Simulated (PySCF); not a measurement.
Gas-phase reaction: BHCl₂ + O → BOCl + HCl

Energies from PySCF, thermal terms from the rigid-rotor harmonic-oscillator model, ideal gas at 1 bar. † marks an energy on the PBE0/def2-TZVP geometry and frequencies; other levels use their own. MP2 and CCSD(T) freeze the core. 6-31G* has spherical d functions here. Open shells (unrestricted): O (multiplicity 3); the rest are closed-shell singlets. Spin-orbit splitting is ignored; it lowers the true energy and changes the entropy of O. B3LYP is the form with VWN-RPA correlation. MP2 isn't extrapolated to the basis-set limit. CCSD(T) isn't extrapolated to the basis-set limit.

```csv
level,"ΔH°(298 K), kJ"
B3LYP/def2-TZVP†,-453
BLYP/def2-TZVP†,-482
CCSD(T)/def2-SVP†,-424
HF/6-31G*,-207
HF/def2-TZVP†,___
M06-2X/def2-TZVP†,-446
MP2/def2-TZVPP†,___
PBE/def2-SVP,___
PBE/def2-TZVP†,___
r2SCAN/def2-TZVP†,-447
ωB97M-V/def2-TZVP†,-450
```

Q: What belongs in the gaps?

A: 
- HF/def2-TZVP†, ΔH°(298 K), kJ: -231
- MP2/def2-TZVPP†, ΔH°(298 K), kJ: -478
- PBE/def2-SVP, ΔH°(298 K), kJ: -479
- PBE/def2-TZVP†, ΔH°(298 K), kJ: -480
